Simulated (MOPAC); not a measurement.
MOPAC input (MNDO):

```
MNDO 1SCF UHF MS=0.5 GEO-OK AUX(PRECISION=9) THREADS=1
C6H13

C     2.54103258 1    0.05132210 1   -0.59560414 1
C     1.14791260 1    0.49353876 1   -0.85124403 1
C     0.08739898 1   -0.19980636 1    0.02071572 1
C     0.28301284 1    0.15051295 1    1.49606608 1
C    -1.32139996 1    0.14446140 1   -0.47608797 1
C    -2.44716170 1   -0.60875689 1    0.22786842 1
H     3.38311664 1    0.69923804 1   -0.79448809 1
H     2.74971677 1   -0.97736411 1   -0.33030100 1
H     1.06782513 1    1.57963472 1   -0.72370126 1
H     0.89128803 1    0.30998714 1   -1.90814341 1
H     0.22630662 1   -1.28266885 1   -0.09503282 1
H     1.30398554 1   -0.06355161 1    1.81538013 1
H    -0.39346564 1   -0.41083081 1    2.14093727 1
H     0.09940686 1    1.21616258 1    1.66292794 1
H    -1.37097887 1   -0.06416655 1   -1.54931427 1
H    -1.47927914 1    1.22369596 1   -0.36851189 1
H    -2.29681252 1   -1.68933742 1    0.16045827 1
H    -2.51269251 1   -0.34865773 1    1.28519622 1
H    -3.41318877 1   -0.37977299 1   -0.22569165 1
```

Output:

```
 *******************************************************************************
 **                                                                           **
 **                              MOPAC v23.2.5                                **
 **                                                                           **
 *******************************************************************************
 ** MOPAC's Digital Object Identifier: https://doi.org/10.5281/zenodo.6511958 **
 **                                                                           **
 ** Please cite the open-source release paper for use of this MOPAC version:  **
 ** J. E. Moussa and J. J. P. Stewart (2026)                                  **
 ** MOPAC: An open-source semiempirical molecular orbital program             **
 ** J. Open Source Softw., 11(119), 8025, https://doi.org/10.21105/joss.08025 **
 *******************************************************************************

                              MNDO CALCULATION RESULTS

 *******************************************************************************
 *  MNDO       - The MNDO Hamiltonian to be used
 *  GEO-OK     - OVERRIDE INTERATOMIC DISTANCE AND OTHER SAFETY CHECKS
 *  UHF        - UNRESTRICTED HARTREE-FOCK CALCULATION
 *  MS=        - IN MECI, MAGNETIC COMPONENT OF SPIN =  0.5
 *  1SCF       - DO 1 SCF AND THEN STOP
 *  AUX        - OUTPUT AUXILIARY INFORMATION
 *******************************************************************************
MNDO 1SCF UHF MS=0.5 GEO-OK AUX(PRECISION=9) THREADS=1
 C6H13

   ATOM   CHEMICAL          X               Y               Z
  NUMBER   SYMBOL      (ANGSTROMS)     (ANGSTROMS)     (ANGSTROMS)

     1       C          2.54103258  *   0.05132210  *  -0.59560414  *
     2       C          1.14791260  *   0.49353876  *  -0.85124403  *
     3       C          0.08739898  *  -0.19980636  *   0.02071572  *
     4       C          0.28301284  *   0.15051295  *   1.49606608  *
     5       C         -1.32139996  *   0.14446140  *  -0.47608797  *
     6       C         -2.44716170  *  -0.60875689  *   0.22786842  *
     7       H          3.38311664  *   0.69923804  *  -0.79448809  *
     8       H          2.74971677  *  -0.97736411  *  -0.33030100  *
     9       H          1.06782513  *   1.57963472  *  -0.72370126  *
    10       H          0.89128803  *   0.30998714  *  -1.90814341  *
    11       H          0.22630662  *  -1.28266885  *  -0.09503282  *
    12       H          1.30398554  *  -0.06355161  *   1.81538013  *
    13       H         -0.39346564  *  -0.41083081  *   2.14093727  *
    14       H          0.09940686  *   1.21616258  *   1.66292794  *
    15       H         -1.37097887  *  -0.06416655  *  -1.54931427  *
    16       H         -1.47927914  *   1.22369596  *  -0.36851189  *
    17       H         -2.29681252  *  -1.68933742  *   0.16045827  *
    18       H         -2.51269251  *  -0.34865773  *   1.28519622  *
    19       H         -3.41318877  *  -0.37977299  *  -0.22569165  *

          CARTESIAN COORDINATES

    NO.       ATOM           X           Y           Z

     1         C          2.5410      0.0513     -0.5956
     2         C          1.1479      0.4935     -0.8512
     3         C          0.0874     -0.1998      0.0207
     4         C          0.2830      0.1505      1.4961
     5         C         -1.3214      0.1445     -0.4761
     6         C         -2.4472     -0.6088      0.2279
     7         H          3.3831      0.6992     -0.7945
     8         H          2.7497     -0.9774     -0.3303
     9         H          1.0678      1.5796     -0.7237
    10         H          0.8913      0.3100     -1.9081
    11         H          0.2263     -1.2827     -0.0950
    12         H          1.3040     -0.0636      1.8154
    13         H         -0.3935     -0.4108      2.1409
    14         H          0.0994      1.2162      1.6629
    15         H         -1.3710     -0.0642     -1.5493
    16         H         -1.4793      1.2237     -0.3685
    17         H         -2.2968     -1.6893      0.1605
    18         H         -2.5127     -0.3487      1.2852
    19         H         -3.4132     -0.3798     -0.2257

  H: (MNDO): M.J.S. DEWAR, W. THIEL, J. AM. CHEM. SOC., 99, 4899, (1977)
  C: (MNDO): M.J.S. DEWAR, W. THIEL, J. AM. CHEM. SOC., 99, 4899, (1977)

           Empirical Formula: C6 H13  =    19 atoms

      MOLECULAR POINT GROUP   :   C1

          UHF CALCULATION, NO. OF ALPHA ELECTRONS =   19
                           NO. OF BETA  ELECTRONS =   18

 -------------------------------------------------------------------------------
 MNDO 1SCF UHF MS=0.5 GEO-OK AUX(PRECISION=9) THREADS=1
 C6H13

     1SCF WAS SPECIFIED, SO BFGS WAS NOT USED
     SCF FIELD WAS ACHIEVED

                              MNDO CALCULATION
                                                       MOPAC v23.2.5 Linux

          FINAL HEAT OF FORMATION =          0.05136 KCAL/MOL =       0.21491 KJ/MOL

          COSMO AREA              =        148.27 SQUARE ANGSTROMS
          COSMO VOLUME            =        142.83 CUBIC ANGSTROMS

          IONIZATION POTENTIAL    =          9.493950 EV
          ALPHA SOMO LUMO (EV)    =         -9.494  3.326
          BETA  SOMO LUMO (EV)    =        -12.045  1.225
          NO. OF ALPHA ELECTRONS  =         19
          NO. OF BETA  ELECTRONS  =         18
          MOLECULAR WEIGHT        =         85.1687         POINT GROUP:  C1

          MOLECULAR DIMENSIONS (Angstroms)

            Atom       Atom       Distance
            H    19    H     7     6.90489
            H    10    H    13     3.95457
            H    14    H     8     2.79260

          SCF CALCULATIONS        =          1

   ATOM   CHEMICAL          X               Y               Z
  NUMBER   SYMBOL      (ANGSTROMS)     (ANGSTROMS)     (ANGSTROMS)

     1       C          2.54103258  *   0.05132210  *  -0.59560414  *
     2       C          1.14791260  *   0.49353876  *  -0.85124403  *
     3       C          0.08739898  *  -0.19980636  *   0.02071572  *
     4       C          0.28301284  *   0.15051295  *   1.49606608  *
     5       C         -1.32139996  *   0.14446140  *  -0.47608797  *
     6       C         -2.44716170  *  -0.60875689  *   0.22786842  *
     7       H          3.38311664  *   0.69923804  *  -0.79448809  *
     8       H          2.74971677  *  -0.97736411  *  -0.33030100  *
     9       H          1.06782513  *   1.57963472  *  -0.72370126  *
    10       H          0.89128803  *   0.30998714  *  -1.90814341  *
    11       H          0.22630662  *  -1.28266885  *  -0.09503282  *
    12       H          1.30398554  *  -0.06355161  *   1.81538013  *
    13       H         -0.39346564  *  -0.41083081  *   2.14093727  *
    14       H          0.09940686  *   1.21616258  *   1.66292794  *
    15       H         -1.37097887  *  -0.06416655  *  -1.54931427  *
    16       H         -1.47927914  *   1.22369596  *  -0.36851189  *
    17       H         -2.29681252  *  -1.68933742  *   0.16045827  *
    18       H         -2.51269251  *  -0.34865773  *   1.28519622  *
    19       H         -3.41318877  *  -0.37977299  *  -0.22569165  *

                             CARTESIAN COORDINATES

   1    C        2.541032580     0.051322100    -0.595604140
   2    C        1.147912600     0.493538760    -0.851244030
   3    C        0.087398980    -0.199806360     0.020715720
   4    C        0.283012840     0.150512950     1.496066080
   5    C       -1.321399960     0.144461400    -0.476087970
   6    C       -2.447161700    -0.608756890     0.227868420
   7    H        3.383116640     0.699238040    -0.794488090
   8    H        2.749716770    -0.977364110    -0.330301000
   9    H        1.067825130     1.579634720    -0.723701260
  10    H        0.891288030     0.309987140    -1.908143410
  11    H        0.226306620    -1.282668850    -0.095032820
  12    H        1.303985540    -0.063551610     1.815380130
  13    H       -0.393465640    -0.410830810     2.140937270
  14    H        0.099406860     1.216162580     1.662927940
  15    H       -1.370978870    -0.064166550    -1.549314270
  16    H       -1.479279140     1.223695960    -0.368511890
  17    H       -2.296812520    -1.689337420     0.160458270
  18    H       -2.512692510    -0.348657730     1.285196220
  19    H       -3.413188770    -0.379772990    -0.225691650

           Empirical Formula: C6 H13  =    19 atoms

      MOLECULAR POINT GROUP   :   C1

          ALPHA EIGENVALUES
 -40.75395 -34.67831 -31.30404 -27.03954 -23.58217 -21.10761 -16.18577 -15.67244
 -15.01498 -14.80916 -14.22546 -13.75017 -13.48544 -13.28736 -12.97297 -12.24647
 -12.12314 -12.05924  -9.49395   3.32636   3.57121   3.66768   3.94076   4.21523
   4.28714   4.40212   4.51985   4.61855   4.76704   4.83640   4.91577   4.98423
   5.60418   5.75792   5.83506   5.93302   6.00267

           BETA EIGENVALUES
 -40.65727 -34.32671 -30.97911 -26.71986 -23.07440 -21.02542 -16.14286 -15.59005
 -14.90425 -14.72427 -14.11293 -13.71997 -13.40666 -13.17416 -12.90484 -12.20933
 -12.07477 -12.04509   1.22491   3.34434   3.61240   3.68656   3.99565   4.25537
   4.35598   4.40657   4.59947   4.69997   4.84775   4.97230   5.21058   5.62698
   5.68236   5.78850   5.92689   5.98145   6.04959

              NET ATOMIC CHARGES AND DIPOLE CONTRIBUTIONS

  ATOM NO.   TYPE          CHARGE      No. of ELECS.   s-Pop       p-Pop
    1          C          -0.120855        4.1209     1.27377     2.84709
    2          C           0.023961        3.9760     1.19917     2.77687
    3          C          -0.058028        4.0580     1.21148     2.84655
    4          C           0.041812        3.9582     1.21195     2.74624
    5          C          -0.010776        4.0108     1.21126     2.79951
    6          C           0.030499        3.9695     1.21206     2.75744
    7          H           0.045919        0.9541     0.95408
    8          H           0.042505        0.9575     0.95750
    9          H           0.006971        0.9930     0.99303
   10          H           0.008103        0.9919     0.99190
   11          H           0.015515        0.9845     0.98449
   12          H          -0.004201        1.0042     1.00420
   13          H          -0.005498        1.0055     1.00550
   14          H          -0.007163        1.0072     1.00716
   15          H           0.003813        0.9962     0.99619
   16          H           0.004642        0.9954     0.99536
   17          H          -0.006458        1.0065     1.00646
   18          H          -0.005180        1.0052     1.00518
   19          H          -0.005581        1.0056     1.00558
 DIPOLE           X         Y         Z       TOTAL
 POINT-CHG.    -0.058     0.008     0.034     0.068
 HYBRID         0.035    -0.029    -0.118     0.126
 SUM           -0.023    -0.021    -0.084     0.089

          ATOMIC ORBITAL ELECTRON POPULATIONS

     Atom    s        px        py        pz
    1  C   1.27377   0.91749   0.92700   1.00259
    2  C   1.19917   0.91638   0.93185   0.92864
    3  C   1.21148   0.94218   0.94841   0.95596
    4  C   1.21195   0.92058   0.91890   0.90676
    5  C   1.21126   0.92624   0.93680   0.93647
    6  C   1.21206   0.91816   0.91957   0.91971
    7  H   0.95408
    8  H   0.95750
    9  H   0.99303
   10  H   0.99190
   11  H   0.98449
   12  H   1.00420
   13  H   1.00550
   14  H   1.00716
   15  H   0.99619
   16  H   0.99536
   17  H   1.00646
   18  H   1.00518
   19  H   1.00558

                    (SZ)    =    0.500000
                    (S**2)  =    0.759923

          ATOMIC ORBITAL SPIN POPULATIONS

    Atom   Total    s     px     py     pz
         Atomic
    1  C  1.1246  0.058  0.051  0.124  0.892
    2  C -0.0890 -0.009 -0.041 -0.014 -0.025
    3  C  0.0161  0.002  0.006  0.004  0.004
    4  C -0.0010 -0.000  0.000 -0.000 -0.001
    5  C -0.0022 -0.000 -0.001 -0.000 -0.000
    6  C  0.0004  0.000  0.000  0.000  0.000
    7  H -0.0533 -0.053
    8  H -0.0532 -0.053
    9  H  0.0134  0.013
   10  H  0.0451  0.045
   11  H -0.0011 -0.001
   12  H -0.0001 -0.000
   13  H  0.0002  0.000
   14  H  0.0001  0.000
   15  H  0.0001  0.000
   16  H  0.0001  0.000
   17  H -0.0000 -0.000
   18  H -0.0000 -0.000
   19  H -0.0001 -0.000

 **********************
 *                    *
 * JOB ENDED NORMALLY *
 *                    *
 **********************

 == MOPAC DONE ==
```

The geometry given is a B3LYP-D3(BJ)/def2-TZVP minimum.
